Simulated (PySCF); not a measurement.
Gas-phase reaction: 4 N2H2 + 2 SiCl4 = 2 SiH2ClNH2 + 3 N2 + 3 Cl2

Computed with PySCF and rigid-rotor harmonic-oscillator thermochemistry at 1 bar. † marks an energy on the PBE0/def2-TZVP geometry and frequencies; other levels use their own. CCSD(T) freezes the core. 6-31G* has spherical d functions here. All species are closed-shell singlets. SiH2ClNH2: computed as isolated molecules; such fragments, hydroxides, amides, oligomers or adducts are transient or little studied in the gas. CCSD(T) isn't extrapolated to the basis-set limit.

```csv
level,"ΔH°(298 K), kJ"
CCSD(T)/def2-SVP†,58
HF/6-31G*,…
HF/def2-TZVP†,-82
PBE/def2-SVP,150
PBE/def2-TZVP†,…
PBE0/def2-QZVP†,86
LDA/def2-TZVP†,188
ωB97M-V/def2-TZVP†,…
ωB97X-V/def2-TZVP†,…
```

**Question.** Fill in the missing entries.

**Answer.** 
- HF/6-31G*, ΔH°(298 K), kJ: -51
- PBE/def2-TZVP†, ΔH°(298 K), kJ: 80
- ωB97M-V/def2-TZVP†, ΔH°(298 K), kJ: 61
- ωB97X-V/def2-TZVP†, ΔH°(298 K), kJ: 66
